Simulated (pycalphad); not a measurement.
CALPHAD calculation (pycalphad, COST 507 light-alloy database (1999)), 1 atm. The database dates from 1999; later assessments differ in places, in temperatures and in the compounds included. Kinetics are ignored, which matters at the lower temperatures.

How does the equilibrium phase assembly of Al-9.08Cu-0.51Mg (at.%) change on cooling from 827 °C to 77 °C?


| T (°C) | phases above | phases below |
|---|---|---|
| 603.6 | liquid | fcc + liquid |
| 544.2 | fcc + liquid | ALCU_THETA + fcc + liquid |
| 537.6 | ALCU_THETA + fcc + liquid | ALCU_THETA + fcc |
| 310.7 | ALCU_THETA + fcc | ALCU_THETA + fcc + SPHASE |
Changes were sought between steps of 25 K, so a narrower field can be missed.

Database names, with the compositions (at.%) that they take in these runs: ALCU_THETA: Al 67 Cu 32; SPHASE: Al 50 Cu 25 Mg 25.
